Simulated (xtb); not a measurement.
C2H11FSi3, SMILES F[C@@H]([SiH3])[SiH2]C[SiH3]. All values are semi-empirical tight-binding results from xtb (GFN2-xTB unless named), good for trends rather than for accurate numbers. The structure is a stationary point at GFN2-xTB. The structure was generated by enumeration; whether it is a known compound was not checked. Other conformers were not sampled.

Q: Estimate the properties. (An estimate is asked for; the answer gives what the named calculation found.)

A: 
The orbital gap comes out as 5.04 eV, the dipole moment comes out as 2.34 D and the zero-point energy comes out as 68.6 kcal/mol. The G − E(el) at 298.15 K (modified RRHO) is 45.3 kcal/mol, the static polarisability (D4 model) is 113.2 bohr³ and the solvation energy, GFN2-xTB/ALPB(water) comes out as -0.8 kcal/mol. The solvation energy, GFN2-xTB/ALPB(ch2cl2) comes out as -4.3 kcal/mol.
